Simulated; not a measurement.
Bond stretch in Mg2, singlet.

- RMP2 = MP2 on RHF/def2-SVP, frozen core
- RCCSD = CCSD on RHF/def2-SVP, frozen core
- RCCSD(T) = CCSD(T) on RHF/def2-SVP, frozen core run with an electronic-structure code
- UMP2 = MP2 on UHF/def2-SVP, frozen core
- UCCSD = CCSD on UHF/def2-SVP, frozen core run with an electronic-structure code
- UCCSD(T) = unnamed code with CCSD(T) on UHF/def2-SVP, frozen core
- MRCISD+Q = FIC MRCISD+Q on CASSCF(4,8)/def2-SVP, frozen core
- NEVPT2 = SC NEVPT2 on CASSCF(4,8)/def2-SVP, frozen core
- NEVPT4(SD) = FIC NEVPT4(SD) on CASSCF(4,8)/def2-SVP, frozen core
- RCCSDT = unnamed code with CCSDT on RHF/def2-SVP, frozen core
- RCCSDT(Q) = CCSDT(Q) on RHF/def2-SVP, frozen core
- UCCSDT = CCSDT on UHF/def2-SVP, frozen core
- UCCSDT(Q) = CCSDT(Q) on UHF/def2-SVP, frozen core
- RKS-BLYP = restricted BLYP/def2-SVP
- UKS-BLYP = unrestricted BLYP/def2-SVP
- RKS-PBE0 = restricted PBE0/def2-SVP
- UKS-PBE0 = unrestricted PBE0/def2-SVP
- RKS-PBE = restricted PBE/def2-SVP
- UKS-PBE = unrestricted PBE/def2-SVP
- FCI = unnamed code with full CI/def2-SVP, frozen core

All curves are set to zero at 4.15 Å and compared with full CI in the same basis at 4.15, 4.45, 4.85, 5.34, 5.84, 6.47, 7.10, 7.94, 8.76, 9.75, 10.94 Å.

### Question
Order the methods by the spread of their error (largest minus smallest) over these points.

### Answer
RCCSDT(Q) has the smallest spread and UKS-PBE the largest. In order (kcal/mol): RCCSDT(Q) 0.01, UCCSDT(Q) 0.01, RCCSDT 0.03, UCCSDT 0.03, RMP2 0.13, UMP2 0.13, MRCISD+Q 0.17, RCCSD(T) 0.21, UCCSD(T) 0.21, NEVPT4(SD) 0.27, RCCSD 0.66, UCCSD 0.66, NEVPT2 0.67, RKS-BLYP 0.76, UKS-BLYP 0.76, RKS-PBE0 1.24, UKS-PBE0 1.24, RKS-PBE 1.52, UKS-PBE 1.52.

Errors against full CI at some of the points (kcal/mol):

```json
[
 {"method": "RCCSDT(Q)", "5.34 Å": "0.0", "6.47 Å": "0.0", "7.94 Å": "0.0", "10.94 Å": "0.0"},
 {"method": "UCCSDT(Q)", "5.34 Å": "0.0", "6.47 Å": "0.0", "7.94 Å": "0.0", "10.94 Å": "0.0"},
 {"method": "RCCSDT", "5.34 Å": "0.0", "6.47 Å": "0.0", "7.94 Å": "0.0", "10.94 Å": "0.0"},
 {"method": "UCCSDT", "5.34 Å": "0.0", "6.47 Å": "0.0", "7.94 Å": "0.0", "10.94 Å": "0.0"},
 {"method": "RMP2", "5.34 Å": "-0.1", "6.47 Å": "-0.1", "7.94 Å": "-0.1", "10.94 Å": "-0.1"},
 {"method": "UMP2", "5.34 Å": "-0.1", "6.47 Å": "-0.1", "7.94 Å": "-0.1", "10.94 Å": "-0.1"},
 {"method": "MRCISD+Q", "5.34 Å": "-0.1", "6.47 Å": "-0.2", "7.94 Å": "-0.2", "10.94 Å": "-0.2"},
 {"method": "RCCSD(T)", "5.34 Å": "-0.1", "6.47 Å": "-0.2", "7.94 Å": "-0.2", "10.94 Å": "-0.2"},
 {"method": "UCCSD(T)", "5.34 Å": "-0.1", "6.47 Å": "-0.2", "7.94 Å": "-0.2", "10.94 Å": "-0.2"},
 {"method": "NEVPT4(SD)", "5.34 Å": "-0.2", "6.47 Å": "-0.2", "7.94 Å": "-0.3", "10.94 Å": "-0.3"},
 {"method": "RCCSD", "5.34 Å": "-0.5", "6.47 Å": "-0.6", "7.94 Å": "-0.6", "10.94 Å": "-0.7"},
 {"method": "UCCSD", "5.34 Å": "-0.5", "6.47 Å": "-0.6", "7.94 Å": "-0.6", "10.94 Å": "-0.7"},
 {"method": "NEVPT2", "5.34 Å": "-0.5", "6.47 Å": "-0.6", "7.94 Å": "-0.7", "10.94 Å": "-0.7"},
 {"method": "RKS-BLYP", "5.34 Å": "-0.1", "6.47 Å": "-0.4", "7.94 Å": "-0.6", "10.94 Å": "-0.7"},
 {"method": "UKS-BLYP", "5.34 Å": "-0.1", "6.47 Å": "-0.4", "7.94 Å": "-0.6", "10.94 Å": "-0.7"},
 {"method": "RKS-PBE0", "5.34 Å": "1.2", "6.47 Å": "1.2", "7.94 Å": "1.2", "10.94 Å": "1.2"},
 {"method": "UKS-PBE0", "5.34 Å": "1.2", "6.47 Å": "1.2", "7.94 Å": "1.2", "10.94 Å": "1.2"},
 {"method": "RKS-PBE", "5.34 Å": "1.4", "6.47 Å": "1.5", "7.94 Å": "1.5", "10.94 Å": "1.5"},
 {"method": "UKS-PBE", "5.34 Å": "1.4", "6.47 Å": "1.5", "7.94 Å": "1.5", "10.94 Å": "1.5"}
]
```

At the minimum RCCSD, RCCSD(T), UCCSD, UCCSD(T), MRCISD+Q, NEVPT4(SD) lies far from FCI: another state is possible. The unrestricted determinant behind UMP2, UCCSD, UCCSD(T), UCCSDT, UCCSDT(Q) is spin-contaminated at 2.70 to 3.82 Å (<S²> up to 0.6, against 0.00 for a pure singlet).
